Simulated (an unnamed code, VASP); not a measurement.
**Cross-check of TaAl2TeSe3 (1T-TaSeTe under Al2Se2, AA') between VASP and the unnamed code**

Wanted: the spread between two codes on one cell, functional and k mesh. The structure shown is the start of the unnamed-code relaxation below; VASP solves that cell, so the two are compared at the walk's first step.

Program: the unnamed code. Level of theory: plane waves, with VASP 6.6.1 beside it; PBE with D4. Results are calculated unless marked as measured.

### 1. The starting structure

The cell holds 7 atoms: 1 Te, 1 Ta, 3 Se and 2 Al. Cell: a = 3.817 Å, b = 3.817 Å, c = 53.401 Å, α = 90.0°, β = 90.0°, γ = 120.0°. Vacuum lies along c.

### 2. The unnamed code: relaxation, PBE with D4

The unnamed code runs on its default PAW (the set named soft_2) files.

The two programs are compared at the cell with which this relaxation starts, whose forces are those of its first step.

Contents of input.yaml:

```yaml
crystal:
  lattice:
    - [3.8170225, 0.0, 0.0]
    - [-1.90851125, 3.3056384518, 0.0]
    - [0.0, 0.0, 53.4010131137]
  atoms:
    - { symbol: Te, position: [0.6666666667, 0.3333333333, 0.3951235898] }
    - { symbol: Ta, position: [0.0, 0.0, 0.4311504448], spin: 1.0 }
    - { symbol: Se, position: [0.3333333333, 0.6666666667, 0.4618001968] }
    - { symbol: Se, position: [0.0, 0.0, 0.5198515298] }
    - { symbol: Al, position: [0.3333333333, 0.6666666667, 0.5397052239] }
    - { symbol: Al, position: [0.3333333333, 0.6666666667, 0.5850227162] }
    - { symbol: Se, position: [0.0, 0.0, 0.6048764102] }
  periodic: [true, true, false]
magnetization:
  spin_polarized: true
kpoints:
  mp_grid: { grid: [12, 12, 1] }
hamiltonian:
  xc: pbe
  dispersion: d4
scf:
  occupations: { method: fermi_dirac, width: 0.05 }
  convergence: { dr2_threshold: 1.0e-09 }
relax:
  f_tol: 0.004
  max_steps: 90
  cell: {}
output:
  write_potential: true
  write_density: true
  volumetric_format: npy
```

The run is started by

```sh
$ dft run input.yaml --threads 4 --pin off --max-ram 6144MiB --backend cpu --events-out ev --progress --plain --runs-dir out
```

Numbers of over 12 decimals in the logs are rounded to 6 here.

What it wrote:

```text
Warning: relax.cell: scf.convergence.dr2_threshold = 1e-9 eV is looser than the 1.55734492062e-10 eV advised for a relaxation that steers and ends on the stress (1e-10 eV for each atom of the cell: 7, times the square of relax.cell.stress_2d_tol = 0.05 N/m over 21.2 Å (the atoms' height at the walk's start and 5 Å past either face), 2.358e-2 GPa, over a crystal's default 0.05). What an SCF threshold leaves in a stress goes as its square root, and in the free energy as the threshold itself, and one threshold admits the most on a small cell: [figures from the program's tests cut] Set scf.convergence.dr2_threshold to 1.55734492062e-10 eV or tighter. [rest of the remark cut]
Engine: dft, x86_64-unknown-linux-gnu
Pseudopotentials: kind: paw
Pseudopotential: Te, paw, valence charge 16, recommended cutoff 420 eV (normal), Te.paw
Pseudopotential: Ta, paw, valence charge 13, recommended cutoff 420 eV (normal), Ta.paw
Pseudopotential: Se, paw, valence charge 16, recommended cutoff 420 eV (normal), Se.paw
Pseudopotential: Al, paw, valence charge 3, recommended cutoff 420 eV (normal), Al.paw
Functional definition: PBE
  parameter kappa = 0.804
  parameter beta = 0.066725
  exchange = pbe_x(kappa = kappa, mu = beta*pi^2/3)
  correlation = pbe_c(beta = beta)
Crystal: 7 atoms, lattice volume = 673.798 Å³
Basis set: ecut = 420 eV, 13139 PW (Γ), exchange–correlation on 54×54×720 points (8 copies of the dense FFT grid, shifted against one another)
Bands: 51, of which v1, the nominal top of the filled ones, is band 42 counted from 1 (41 counted from 0)
Symmetry: 6 space group operations
Space group: P3m1 (ITA 156), of the structure as read, at distance tolerance 8.8e-5 Å
Magnetic group: BNS 156.49 (UNI 1279), of the structure as read, at distance tolerance 8.8e-5 Å
k-points: 19 of 144 (time reversal used)
Non-local potential: Te, projectors of the file, l = 0: 2, l = 1: 2, l = 2: 2, l = 3: 2
Non-local potential: Ta, projectors of the file, l = 0: 3, l = 1: 2, l = 2: 2, l = 3: 1
Non-local potential: Se, projectors of the file, l = 0: 2, l = 1: 2, l = 2: 3, l = 3: 1
Non-local potential: Al, projectors of the file, l = 0: 2, l = 1: 2, l = 2: 1
PAW form: soft (Blöchl's): semilocal exchange-correlation on the pseudo side does not see the compensation charge
PAW one-centre angular grid: Te, 590 points (default); XC on 64 Gauss nodes
PAW one-centre angular grid: Ta, 590 points (default); XC on 64 Gauss nodes
PAW one-centre angular grid: Se, 590 points (default); XC on 64 Gauss nodes
PAW one-centre angular grid: Al, 110 points (default); XC on 64 Gauss nodes
Starting moments: Σ|m| = 1 μB on 1 of 7 sites
Initial wavefunctions: pseudopotential atomic-orbital guess
Functional: x = pbe(κ = 0.804, μ = 0.219515), c = pbe(β = 0.066725)
SCF iter   1: F=—  HF=-34400.979625 eV  |F-HF|=—  |Δ(HF+E_count)|=         —  Δρ=9.34e-3 (↑9.34e-3 ↓8.47e-3)  dr2=2.85e0  dr2_m=2.44e-2  M=0.584 μB ∫|m|=0.784 μB  β_m=0.30  ethr=3.10e-3  ⟨swp⟩=16.1  Hψ=11055  notcnv=0  defer=9
Mixer restart at iter 1: flushing history
preconditioner: auto → LDOS  [metal: Δε(μ)=0.027 eV  Ē_g=8.393 eV  σ=0.050 eV  W_gap=0.14  n_scr=62 (ndim 8)  ℏωp=8.5 eV  f_vac=0.714  D(μ)=2.13/eV (n_scr^D=12)]
spin=Collinear: LDOS preconditioning applied to the charge; magnetization (m = ρ↑ − ρ↓) channel mixes plain (no charge-response kernel on spin).
SCF iter   2: F=—  HF=-34400.529625 eV  |F-HF|=—  |Δ(HF+E_count)|=   4.50e-1  Δρ=6.20e-3 (↑6.20e-3 ↓5.55e-3)  dr2=1.09e0  dr2_m=1.38e-2  M=0.545 μB ∫|m|=0.755 μB  β_m=0.51  ethr=3.10e-3  ⟨swp⟩=2.4  Hψ=2944  notcnv=0  defer=66
SCF iter   3: F=—  HF=-34400.359892 eV  |F-HF|=—  |Δ(HF+E_count)|=   1.70e-1  Δρ=1.78e-3 (↑1.78e-3 ↓1.54e-3)  dr2=1.65e-1  dr2_m=2.96e-3  M=0.440 μB ∫|m|=0.645 μB  β_m=0.49  ethr=1.31e-3  ⟨swp⟩=3.7  Hψ=3331  notcnv=0  defer=72
SCF iter   4: F=—  HF=-34400.373009 eV  |F-HF|=—  |Δ(HF+E_count)|=         —  Δρ=1.79e-3 (↑1.79e-3 ↓1.40e-3)  dr2=9.66e-2  dr2_m=1.10e-2  M=0.269 μB ∫|m|=0.428 μB  β_m=0.49  ethr=1.98e-4  ⟨swp⟩=4.3  Hψ=3898  notcnv=0  defer=82
SCF iter   5: F=—  HF=-34400.368566 eV  |F-HF|=—  |Δ(HF+E_count)|=   4.44e-3  Δρ=9.48e-4 (↑9.48e-4 ↓9.35e-4)  dr2=4.42e-2  dr2_m=4.35e-3  M=0.222 μB ∫|m|=0.357 μB  β_m=0.43  ethr=1.16e-4  ⟨swp⟩=4.2  Hψ=3392  notcnv=0  defer=82
[...]
SCF 8 converged in 7 iterations: F = -34400.959253 eV  dr2 = 6.37e-10
relax step   8: F+E_penalty+E_count = -34400.95925261 eV  Δ(F+E_penalty+E_count) = +1.747e-3 eV  max|allowed force component| = 2.607e-3 eV/Å  Δτ_max = 0.0000 Å  P = -0.015 N/m  Ω = 616.367 Å³  fix = [c, alpha, beta]  reactions: c -0.000 N/m  stress off target by 1.47e-2 N/m on what of the cell is left free  SCF on the basis re-selected at this cell (its energy is not comparable with the rows above)  (7 SCF iters)
basis re-selected at this cell: Δ(F+E_penalty+E_count) = +1.747e-3 eV, ΔP = -0.018 N/m vs the last step (what re-selecting the basis moved, of the pressure what is left beyond the Pulay correction that the steps carried, after the strain that the cell walked since its last selection, with what the two solves' SCF thresholds leave and, on support functions, any second-order correction that the steps lacked; it is no measure of the basis error at this ecutwfc). The dense FFT grid was sized anew with the basis: this SCF ran on 25×25×360 points, the steps before it on 27×27×360, so part of this shift can come from that change (see relax.cell in the input reference). [rest of the remark cut]
WARN: The output density's exchange-correlation potential varies sharply where the density is thin. Do not read a vacuum level from v_tot or v_xc, or from such a field of the output density. On a cell that repeats whose density bears no net charge and no dipole along the vacuum's axis use v_es (v_loc + v_h of the components); under efield.dipole_correction with no amplitude use v_es + v_field, which holds any externa [...]
SCF converged after 7 iterations
Magnetization: -0.0000 μB (41.5000 up, 41.5000 down)
Absolute magnetization: 0.0000 μB (∫|ρ↑−ρ↓|, with the PAW one-centre terms)
Spin contamination: 0.0000 ħ² per cell (⟨S²⟩ above its minimum at these occupations)
Per-site moments (μB) at R_I (Å): [(7.740455834914984e-7, 1.159352), (-5.374183005356786e-6, 1.078174), (1.9055943959949406e-7, 1.078174), (-1.2835236862974001e-8, 1.002616), (5.821729013109118e-10, 1.002616), (-2.133951693712676e-9, 1.002883), (5.120461624322314e-9, 1.002883)]
Free energy (F): -34400.959253 eV
Harris-Foulkes:  -34400.959253 eV  (|F-HF|=2.62e-10)
Internal energy: -34400.942490 eV  (E = F + TS)
E sigma→0 (E₀):  -34400.950871 eV
Entropy (-TS):   -0.016763 eV (-2.395 meV/atom)
Fermi energy:    -4.415181 eV
--- Per-component energies (eV) ---
  E_band       = -2723.748985
  E_kinetic    = 948.231252
  E_local      = -476804.599535  (includes V_loc(G=0)·N_el)
  E_nonlocal   = -2062.953733
  E_hartree    = 237849.356672
  E_xc         = -735.082349
  E_vxc        = -660.861801  (∫ρ·V_xc dr)
  E_paw        = -19726.996264  (= ΣΔE_a)
  E_vpaw       = 157.726940  (= ΣTr[D̂ρ^β])
  E_aug_tail   = -0.001803  (compensation charges beyond the density's cutoff)
  E_ewald      = 226133.240324
  E_disp       = -2.137054  (pairwise vdW)
  E_smearing   = -0.016763  (= −TS)
  E_closure    = 0.000000  (closes the sum)
  Σ components = -34400.959253   (vs F -34400.959253, Δ=0.00e0)
--- Forces (eV/Å), atoms counted from 1 ---
  atom   1  Te     0.00000000    -0.00000000    -0.00026302
  atom   2  Ta     0.00000000     0.00000000     0.00260731
  atom   3  Se     0.00000000     0.00000000     0.00007727
  atom   4  Se     0.00000000     0.00000000    -0.00047774
  atom   5  Al     0.00000000    -0.00000000    -0.00054125
  atom   6  Al     0.00000000    -0.00000000    -0.00087184
  atom   7  Se     0.00000000     0.00000000    -0.00053002
  max |Σ_I F_I| component: 7.18e-7 eV/Å
--- 2D stress c σ (N/m, compression-positive) ---
       -0.014721       0.000000       0.000000
        0.000000      -0.014721       0.000000
        0.000000       0.000000      -0.000000
  P = ½ c Tr σ = -0.0147 N/m
--- Band table (eV; the first three rows and the last of 38) ---
  k-point 0 ↑: bands = [... 38 lower, -5.8382, -4.3965, -4.3965, -4.1425, -4.1425, -4.1053, -2.1577, -1.5521, ... 5 higher]
  k-point 1 ↑: bands = [... 38 lower, -5.7738, -5.2670, -4.8840, -4.3038, -3.6611, -3.5644, -1.7639, -1.1634, ... 5 higher]
  k-point 2 ↑: bands = [... 38 lower, -6.2304, -5.7198, -5.3688, -4.5285, -3.2739, -3.2129, -1.7565, -1.6273, ... 5 higher]
  k-point 18 ↓: bands = [... 38 lower, -7.3870, -7.1266, -6.6138, -3.7826, -3.4402, -3.2555, -3.1758, -1.5794, ... 5 higher]
  the weakly bound empty levels are not read free of the cell's end (no_gap_told)
--- Relaxed structure (7 steps of the walk, 7 accepted, 1 SCFs on fresh bases) ---
  F+E_penalty+E_count = -34400.95925261 eV   max|allowed force component| = 2.607e-3 eV/Å   (the final SCF, on the basis selected at the relaxed cell)
  cell:  # Å, volume = 616.3668 Å³
    - [3.650729, -6.154104911212719e-18, 0]
    - [-1.825364, 3.161624, 0]
    - [0, 0, 53.4010131137]
  atoms:
    - { symbol: Te, position: [0.666667, 0.333333, 0.394595] }
    - { symbol: Ta, position: [3.26213783212434e-17, 2.832201593401847e-17, 0.429411] }
    - { symbol: Se, position: [0.333333, 0.666667, 0.458355] }
    - { symbol: Se, position: [3.313792763813447e-17, 2.832201593401848e-17, 0.517114] }
    - { symbol: Al, position: [0.333333, 0.666667, 0.539781] }
    - { symbol: Al, position: [0.333333, 0.666667, 0.587791] }
    - { symbol: Se, position: [2.881816935405633e-17, 2.832201593401847e-17, 0.610482] }
```

Run time: 3.9 min. Hardware: 4 threads of Intel Xeon Platinum 8488C (Sapphire Rapids), shared host; peak memory 1.8 GiB.

(Continued in part 2 of 2.)

[Lines on the potential files, build, host, timing and source positions are cut from VASP's logs without a mark.]

[Logs are printed without paths, hosts, clocks, repeated set-up lines and the standing remarks that a program may print on its own settings, such as how far it seeks lower states.]

[Hosts, paths, dates, database ids (printed as entryN), source tags and the programs' standing remarks are cut or masked in the printed files.]

[VASP runs that did not converge can be left out without a line of their own.]
